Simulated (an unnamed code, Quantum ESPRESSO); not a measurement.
# Screening and band shifts of Ga2O2, 1 layer, part 4 of 6

Aim: how Ga2O2, 1 layer screens a field along its normal, and what the field does to its bands.

Quantum ESPRESSO 7.5; plane-wave DFT, PBE, GBRV ultrasoft pseudopotentials; geometry and cross-check by the unnamed code with PAW datasets.

So far. Step 6 (SCF with pw.x: field 0.1 V/Å): The dipole goes from -0.0000 to 0.0226 e Å, 0.2259 e Å per V/Å. Step 7 (Electrostatic potential): The slope in the vacuum is 0.100 eV/Å for an applied 0.10 V/Å, as it should be.

### Step 8. Ground state: field 0.2 V/Å

Input file f2.in:

```
&control
  prefix = 'f2'
  outdir = './out'
  pseudo_dir = './pseudo'
  calculation = 'scf'
  tprnfor = .true.
  tefield = .true.
  dipfield = .true.
/
&system
  ibrav = 0
  nat = 4
  ntyp = 2
  ecutwfc = 40
  ecutrho = 200
  occupations = 'smearing'
  smearing = 'fd'
  degauss = 0.004
  edir = 3
  emaxpos = 0.97
  eopreg = 0.04
  eamp = 0.00388938
/
&electrons
  conv_thr = 1e-09
  mixing_beta = 0.4
  electron_maxstep = 120
  mixing_mode = 'plain'
  startingpot = 'file'
/
ATOMIC_SPECIES
  O   15.9990  o_pbe_v1.2.uspp.F.UPF
  Ga  69.7230  ga_pbe_v1.4.uspp.F.UPF
CELL_PARAMETERS angstrom
  3.09854417029834 -0.00000000000000 -0.00000000000000
  -1.54927208514917 2.68341796622654 -0.00000000000000
  -0.00000000000000 -0.00000000000000 21.09983285910000
ATOMIC_POSITIONS crystal
  O   0.333333333333 0.666666666667 0.405902183692
  Ga  0.000000000000 -0.000000000000 0.440653283074
  Ga  -0.000000000000 -0.000000000000 0.559346322207
  O   0.333333333333 0.666666666667 0.594098211026
K_POINTS automatic
  12 12 1 0 0 0
```

Run with:

```console
$ cp -r out/f0.save out/f2.save
$ OMP_NUM_THREADS=1 mpirun -n 4 pw.x -nk 4 -in f2.in > f2.out
```

Output:

```text
[banner, memory and clock lines left out]
Program PWSCF v.7.5 starts
[...]
number of electrons       =        50.00
     number of Kohn-Sham states=           30
     kinetic-energy cutoff     =      40.0000  Ry
     charge density cutoff     =     200.0000  Ry
[...]
number of k points=    74  Fermi-Dirac smearing, width (Ry)=  0.0040
[...]
Dense  grid:    56573 G-vectors     FFT dimensions: (  27,  27, 180)
[...]
The initial density is read from file :
[...]
negative rho (up, down):  4.681E-04 0.000E+00
[...]
Starting wfcs are   32 randomized atomic wfcs
[...]
negative rho (up, down):  4.668E-04 0.000E+00
[...]
estimated scf accuracy    <       0.01338065 Ry
[...]
negative rho (up, down):  4.670E-04 0.000E+00
[...]
estimated scf accuracy    <       0.06282095 Ry
[...]
negative rho (up, down):  4.671E-04 0.000E+00
[...]
estimated scf accuracy    <       0.00001259 Ry
[...]
negative rho (up, down):  4.672E-04 0.000E+00
[...]
estimated scf accuracy    <       0.00000484 Ry
[...]
negative rho (up, down):  4.674E-04 0.000E+00
[...]
estimated scf accuracy    <       0.00000050 Ry
[...]
negative rho (up, down):  4.674E-04 0.000E+00
[...]
estimated scf accuracy    <       0.00000012 Ry
[...]
negative rho (up, down):  4.675E-04 0.000E+00
[...]
estimated scf accuracy    <          8.8E-09 Ry
[...]
negative rho (up, down):  4.675E-04 0.000E+00
[...]
Computed dipole along edir(3) :
        Dipole                0.0854 Ry au,          0.2170 Debye
        Dipole field          0.0009 Ry au,
        E field amplitude [Ha a.u.]:  3.8894E-03
        Potential amp.        0.2284 Ry
        Total length         38.2780 bohr
[...]
the Fermi energy is    -1.4175 ev
!    total energy              =    -895.40975003 Ry
     estimated scf accuracy    <          7.3E-10 Ry
     smearing contrib. (-TS)   =      -0.00000000 Ry
     internal energy E=F+TS    =    -895.40975002 Ry
[...]
one-electron contribution =   -4683.08450816 Ry
     hartree contribution      =    2344.99141988 Ry
     xc contribution           =    -111.81449787 Ry
     ewald contribution        =    1554.49842283 Ry
     electric field correction =      -0.00058670 Ry
     convergence has been achieved in   8 iterations
     negative rho (up, down):  4.675E-04 0.000E+00
[...]
Total force =     0.006707     Total SCF correction =     0.000297
[...]
```

Read from the output:

- free energy: -12182.6703 eV
- Fermi energy: -1.417 eV
- dipole along the normal: 0.04518 e·Å
- valence top, on the run's zero: -2.322 eV
- conduction bottom, on the run's zero: -0.7162 eV
- gap by band count: 1.606 eV

The dipole goes from -0.0000 to 0.0452 e Å, 0.2259 e Å per V/Å.

### Step 9. Electrostatic potential

Input file f2.pot.in:

```
&inputpp
  prefix = 'f2'
  outdir = './out'
  filplot = 'f2.pot.dat'
  plot_num = 11
/
```

Run with:

```console
$ OMP_NUM_THREADS=1 mpirun -n 4 pp.x -in f2.pot.in > f2.pot.out
```

This step gave:

```
slope of the potential above                                          : 0.2000 eV/Å
upper vacuum line continued to the top atoms, over the valence top    : 6.849 eV
slope of the potential below                                          : 0.2000 eV/Å
lower vacuum line continued to the bottom atoms, over the valence top : 7.038 eV
```

The slope in the vacuum is 0.200 eV/Å for an applied 0.20 V/Å, as it should be.

### Step 10. Bands along a path: field 0.2 V/Å

Input file f2.bands.in:

```
&control
  prefix = 'f2.bands'
  outdir = './out'
  pseudo_dir = './pseudo'
  calculation = 'bands'
  tefield = .true.
  dipfield = .true.
/
&system
  ibrav = 0
  nat = 4
  ntyp = 2
  ecutwfc = 40
  ecutrho = 200
  occupations = 'smearing'
  smearing = 'fd'
  degauss = 0.004
  edir = 3
  emaxpos = 0.97
  eopreg = 0.04
  eamp = 0.00388938
  nbnd = 31
/
&electrons
  conv_thr = 1e-07
  mixing_beta = 0.4
  electron_maxstep = 120
  mixing_mode = 'local-TF'
/
ATOMIC_SPECIES
  O   15.9990  o_pbe_v1.2.uspp.F.UPF
  Ga  69.7230  ga_pbe_v1.4.uspp.F.UPF
CELL_PARAMETERS angstrom
  3.09854417029834 -0.00000000000000 -0.00000000000000
  -1.54927208514917 2.68341796622654 -0.00000000000000
  -0.00000000000000 -0.00000000000000 21.09983285910000
ATOMIC_POSITIONS crystal
  O   0.333333333333 0.666666666667 0.405902183692
  Ga  0.000000000000 -0.000000000000 0.440653283074
  Ga  -0.000000000000 -0.000000000000 0.559346322207
  O   0.333333333333 0.666666666667 0.594098211026
K_POINTS crystal_b
4
  0.0000000000 0.0000000000 0.0000000000 14
  0.5000000000 0.0000000000 0.0000000000 14
  0.3333333333 0.3333333333 0.0000000000 14
  0.0000000000 0.0000000000 0.0000000000 1
```

Run with:

```console
$ cp -r out/f2.save out/f2.bands.save
$ cp out/f2.xml out/f2.bands.xml
$ OMP_NUM_THREADS=1 mpirun -n 4 pw.x -nk 4 -in f2.bands.in > f2.bands.out
```

Output:

```text
[banner, memory and clock lines left out]
Program PWSCF v.7.5 starts
[citation notice left out]

[...]
bravais-lattice index     =            0
     lattice parameter (alat)  =       5.8554  a.u.
     unit-cell volume          =    1183.9180 (a.u.)^3
     number of atoms/cell      =            4
     number of atomic types    =            2
     number of electrons       =        50.00
     number of Kohn-Sham states=           31
     kinetic-energy cutoff     =      40.0000  Ry
     charge density cutoff     =     200.0000  Ry
     Exchange-correlation=  SLA  PW   PBX  PBC
                           (   1   4   3   4   0   0   0)

[...]
PseudoPot. # 1 for O  read from file:
     ./pseudo/o_pbe_v1.2.uspp.F.UPF
     Pseudo is Ultrasoft + core correction, Zval =  6.0
     Generated by new atomic code, or converted to UPF format
     Using radial grid of  737 points,  5 beta functions with:
                l(1) =   0
                l(2) =   0
                l(3) =   1
                l(4) =   1
                l(5) =   2
     Q(r) pseudized with  8 coefficients,  rinner =    0.900   0.900   0.900
                                                       0.900   0.900

     PseudoPot. # 2 for Ga read from file:
     ./pseudo/ga_pbe_v1.4.uspp.F.UPF
     Pseudo is Ultrasoft + core correction, Zval = 19.0
     Generated by new atomic code, or converted to UPF format
     Using radial grid of  871 points,  6 beta functions with:
                l(1) =   0
                l(2) =   0
                l(3) =   1
                l(4) =   1
                l(5) =   2
                l(6) =   2
     Q(r) pseudized with  8 coefficients,  rinner =    1.250   1.250   1.250
                                                       1.250   1.250

     atomic species   valence    mass     pseudopotential
     O                 6.00    15.99900     O ( 1.00)
     Ga               19.00    69.72300     Ga( 1.00)

     No symmetry found

[...]
number of k points=    43  Fermi-Dirac smearing, width (Ry)=  0.0040
[...]
Dense  grid:    56573 G-vectors     FFT dimensions: (  27,  27, 180)

     Smooth grid:    40475 G-vectors     FFT dimensions: (  24,  24, 162)

     Check: negative core charge=   -0.000001

     The potential is recalculated from file :
     ./out/f2.bands.save/charge-density

     negative rho (up, down):  4.675E-04 0.000E+00

     Adding external electric field

     Computed dipole along edir(3) :
        Dipole                0.0854 Ry au,          0.2170 Debye
        Dipole field          0.0009 Ry au,

        E field amplitude [Ha a.u.]:  3.8894E-03
        Potential amp.        0.2284 Ry
        Total length         38.2780 bohr

     Starting wfcs are   32 randomized atomic wfcs

     Band Structure Calculation
     Davidson diagonalization with overlap

     ethr =  2.00E-10,  avg # of iterations = 42.9

     End of band structure calculation

          k = 0.0000 0.0000 0.0000 (  5007 PWs)   bands (ev):

   -95.2811 -95.2811 -95.2531 -95.2319 -95.2319 -95.2040 -20.9322 -20.8223
   -15.9421 -15.9421 -15.8790 -15.8790 -15.8168 -15.6688 -15.6688 -15.5273
   -15.5273 -15.4404  -8.8636  -5.6180  -4.3327  -4.3327  -4.2360  -4.2360
    -2.9088  -0.7161   2.2090   3.4423   4.3450   4.9091   5.8171

          k = 0.0357 0.0206 0.0000 (  5025 PWs)   bands (ev):

   -95.2812 -95.2811 -95.2532 -95.2320 -95.2319 -95.2041 -20.9249 -20.8154
   -15.9414 -15.9394 -15.8773 -15.8763 -15.8131 -15.6700 -15.6689 -15.5302
   -15.5276 -15.4355  -8.8468  -5.6188  -4.4088  -4.3470  -4.3101  -4.2498
    -2.8764  -0.6356   2.2607   3.4693   4.3692   4.9343   5.8383

[...]
```

Read from the output:

- conduction bottom, on the run's zero: -0.7161 eV

Band numbers count within the set of bands kept for display. Electronic bands along the path, in eV, zero at the highest filled level of the SCF mesh; v1 is the highest filled band, c1 the lowest empty one:

```
  point     v4     v3     v2     v1    c1    c2    c3    c4
      Γ  -2.01  -1.91  -1.91  -0.59  1.61  4.53  5.76  6.67
halfway  -2.64  -2.56  -2.44  -0.09  3.77  5.35  6.93  7.19
      M  -3.08  -2.93  -2.22  -0.27  2.90  5.47  6.68  8.30
halfway  -3.74  -2.74  -2.13  -0.14  3.40  6.13  7.10  7.19
      K  -4.58  -2.50  -2.05   0.00  3.76  5.71  6.59  7.94
halfway  -3.02  -2.89  -2.50  -0.03  4.31  5.63  6.74  7.50
      Γ  -2.01  -1.91  -1.91  -0.59  1.61  4.53  5.76  6.67
```

Upper empty bands that drop with the field can be states of the vacuum, held by the sawtooth; they depend on the cell's width.

Along this path the valence top lies at K and the conduction bottom at Γ.

### Step 11. Self-consistent run: field 0.4 V/Å

f3.in is the input of step 8 with these lines changed:

```diff
@@ -1,3 +1,3 @@
 &control
-  prefix = 'f2'
+  prefix = 'f3'
   outdir = './out'
@@ -21,3 +21,3 @@
   eopreg = 0.04
-  eamp = 0.00388938
+  eamp = 0.00777876
 /
```

Run with:

```console
$ cp -r out/f0.save out/f3.save
$ OMP_NUM_THREADS=1 mpirun -n 4 pw.x -nk 4 -in f3.in > f3.out
```

Output:

```text
[banner, memory and clock lines left out]
Program PWSCF v.7.5 starts
[...]
number of electrons       =        50.00
     number of Kohn-Sham states=           30
     kinetic-energy cutoff     =      40.0000  Ry
     charge density cutoff     =     200.0000  Ry
[...]
number of k points=    74  Fermi-Dirac smearing, width (Ry)=  0.0040
[...]
Dense  grid:    56573 G-vectors     FFT dimensions: (  27,  27, 180)
[...]
The initial density is read from file :
[...]
negative rho (up, down):  4.681E-04 0.000E+00
[...]
Starting wfcs are   32 randomized atomic wfcs
[...]
negative rho (up, down):  4.623E-04 0.000E+00
[...]
estimated scf accuracy    <       0.05450275 Ry
[...]
negative rho (up, down):  4.630E-04 0.000E+00
[...]
estimated scf accuracy    <       0.26208403 Ry
[...]
negative rho (up, down):  4.633E-04 0.000E+00
[...]
estimated scf accuracy    <       0.00021243 Ry
[...]
negative rho (up, down):  4.640E-04 0.000E+00
[...]
estimated scf accuracy    <       0.00002084 Ry
[...]
negative rho (up, down):  4.650E-04 0.000E+00
[...]
estimated scf accuracy    <       0.00000344 Ry
[...]
negative rho (up, down):  4.654E-04 0.000E+00
[...]
estimated scf accuracy    <       0.00000041 Ry
[...]
negative rho (up, down):  4.656E-04 0.000E+00
[...]
estimated scf accuracy    <       0.00000003 Ry
[...]
negative rho (up, down):  4.657E-04 0.000E+00
[...]
estimated scf accuracy    <          2.5E-09 Ry
[...]
negative rho (up, down):  4.657E-04 0.000E+00
[...]
Computed dipole along edir(3) :
        Dipole                0.1709 Ry au,          0.4344 Debye
        Dipole field          0.0018 Ry au,
        E field amplitude [Ha a.u.]:  7.7788E-03
        Potential amp.        0.4567 Ry
        Total length         38.2780 bohr
[...]
the Fermi energy is    -1.3893 ev
!    total energy              =    -895.41074695 Ry
     estimated scf accuracy    <          4.5E-10 Ry
     smearing contrib. (-TS)   =      -0.00000000 Ry
     internal energy E=F+TS    =    -895.41074695 Ry
[...]
one-electron contribution =   -4683.07145236 Ry
     hartree contribution      =    2344.97883809 Ry
     xc contribution           =    -111.81420688 Ry
     ewald contribution        =    1554.49842283 Ry
     electric field correction =      -0.00234862 Ry
     convergence has been achieved in   9 iterations
     negative rho (up, down):  4.657E-04 0.000E+00
[...]
Total force =     0.012198     Total SCF correction =     0.000105
[...]
```

This step gave:

```
free energy                          : -12182.6838 eV
Fermi energy                         : -1.389 eV
dipole along the normal              : 0.09044 e·Å
valence top, on the run's zero       : -2.294 eV
conduction bottom, on the run's zero : -0.6889 eV
gap by band count                    : 1.605 eV
```

The dipole goes from -0.0000 to 0.0904 e Å, 0.2261 e Å per V/Å.

### Step 12. Potential by pp.x

Input file f3.pot.in:

```
&inputpp
  prefix = 'f3'
  outdir = './out'
  filplot = 'f3.pot.dat'
  plot_num = 11
/
```

Run with:

```console
$ OMP_NUM_THREADS=1 mpirun -n 4 pp.x -in f3.pot.in > f3.pot.out
```

This step gave:

* slope of the potential above: 0.4000 eV/Å
* upper vacuum line continued to the top atoms, over the valence top: 6.759 eV
* slope of the potential below: 0.4000 eV/Å
* lower vacuum line continued to the bottom atoms, over the valence top: 7.139 eV

The slope in the vacuum is 0.400 eV/Å for an applied 0.40 V/Å, as it should be.

Each curve counts from the valence top of its own run.

The runs together. Potential energy against z:

```
z (Å)  potential at 0 V/Å (eV)  potential at 0.1 V/Å (eV)  potential at 0.2 V/Å (eV)  potential at 0.4 V/Å (eV)
    0                     6.94                       6.54                       6.13                       5.33
    1                     6.94                       6.23                       5.53                       4.11
    2                     6.94                       6.33                       5.73                       4.51
    3                     6.94                       6.43                       5.93                       4.91
    4                     6.94                       6.53                       6.13                       5.31
    5                     6.94                       6.63                       6.33                       5.71
    6                     6.94                       6.73                       6.52                       6.11
    7                     6.83                       6.71                       6.60                       6.38
    8                     3.01                       2.97                       2.92                       2.84
    9                    -12.6                      -12.6                      -12.6                      -12.6
   10                    -1.69                      -1.69                      -1.69                      -1.70
   11                  -0.0542                    -0.0515                    -0.0489                    -0.0436
   12                    -12.4                      -12.4                      -12.4                      -12.3
   13                     1.24                       1.28                       1.32                       1.39
   14                     6.78                       6.88                       6.99                       7.20
   15                     6.94                       7.14                       7.34                       7.74
   16                     6.94                       7.24                       7.54                       8.14
   17                     6.94                       7.34                       7.74                       8.55
   18                     6.94                       7.44                       7.94                       8.95
   19                     6.94                       7.54                       8.14                       9.34
   20                     6.94                       7.64                       8.34                       9.75
```

[end of part 4 of 6]

[Logs are printed without paths, hosts, clocks, repeated set-up lines and the standing remarks that a program may print on its own settings, such as how far it seeks lower states.]

[Hosts, paths, dates, database ids (printed as entryN), source tags and the programs' standing remarks are cut or masked in the printed files.]

[Maps of the electrostatic potential energy from the unnamed code leave out the sawtooth potential of an applied field or a dipole correction, so their vacuum need not be flat; planar profiles and work functions include it.]
